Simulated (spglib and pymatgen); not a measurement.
Space group P6₃/mmc (No. 194); a = b = 5.7072 Å, c = 13.4957 Å, α = β = 90.00°, γ = 120.00°

| atom | site | symmetry | x | y | z |
|---|---|---|---|---|---|
| Ba | 2c | -6m2 | 0.3333 | 0.6667 | 0.2500 |
| Al | 6g | .2/m. | 0.5000 | 0.5000 | 0.5000 |
| Al | 4e | 3m. | 0.0000 | 0.0000 | 0.1205 |
| O | 2b | -6m2 | 0.0000 | 0.0000 | 0.2500 |
| O | 12k | .m. | 0.1715 | 0.3430 | 0.0802 |
| O | 4f | 3m. | 0.6667 | 0.3333 | 0.0663 |

All Al atoms are moved by 0.15 Å along [100], the rest is kept.

**Question.** What space group results, and how do the sites split?

**Answer.** Orthorhombic, point group mm2 (order 4, from 24), Pearson symbol oS60. (No energy is implied.) Sites in one of the equivalent settings:

Space group Ama2 (No. 40); a = 13.496 Å, b = 9.885 Å, c = 5.707 Å, α = β = γ = 90.00°

| atom | site | symmetry | x | y | z |
|---|---|---|---|---|---|
| Ba | 4b | m.. | 0.2500 | 0.1667 | 0.5000 |
| Al | 4a | ..2 | 0.0000 | 0.0000 | 0.5263 |
| Al | 8c | 1 | 0.0000 | 0.2500 | 0.2763 |
| Al | 8c | 1 | 0.1205 | 0.0000 | 0.0263 |
| O | 4b | m.. | 0.2500 | 0.0000 | 0.0000 |
| O | 8c | 1 | 0.5802 | 0.1715 | 0.0000 |
| O | 8c | 1 | 0.0802 | 0.0858 | 0.2573 |
| O | 8c | 1 | 0.0802 | 0.0858 | 0.7427 |
| O | 8c | 1 | 0.0663 | 0.3333 | 0.0000 |

Structure: Materials Project mp-1193237, relaxed with DFT. Analysis: spglib and pymatgen, 0.01 Å.
